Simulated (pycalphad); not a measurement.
# Phase fractions of Zr-7.103Sn (wt.%)

Computed with pycalphad from the COST 507 light-alloy database (1999), at 1 atm. The database dates from 1999; later assessments differ in places, in temperatures and in the compounds included. Amounts are mole fractions of atoms. Diffusion is slow at the low end, where real alloys seldom reach equilibrium.

```csv
T (°C),bcc,liquid,SNZR4,hcp
1727,0.563,0.437,-,-
1652,1.000,-,-,-
1127,1.000,-,-,-
1052,0.927,-,0.073,-
977,0.087,-,-,0.913
902,-,-,0.069,0.931
827,-,-,[?],[?]
752,-,-,0.196,0.804
677,-,-,0.233,0.767
602,-,-,0.256,0.744
527,-,-,0.268,0.732
452,-,-,0.274,0.726
377,-,-,0.276,0.724
302,-,-,0.277,0.723
227,-,-,0.277,0.723
```

### Question
Some entries are withheld; supply them.

### Answer

- 827, SNZR4: 0.141
- 827, hcp: 0.859

Database names, with the compositions (at.%) that they take in these runs: SNZR4: Zr 80 Sn 20.
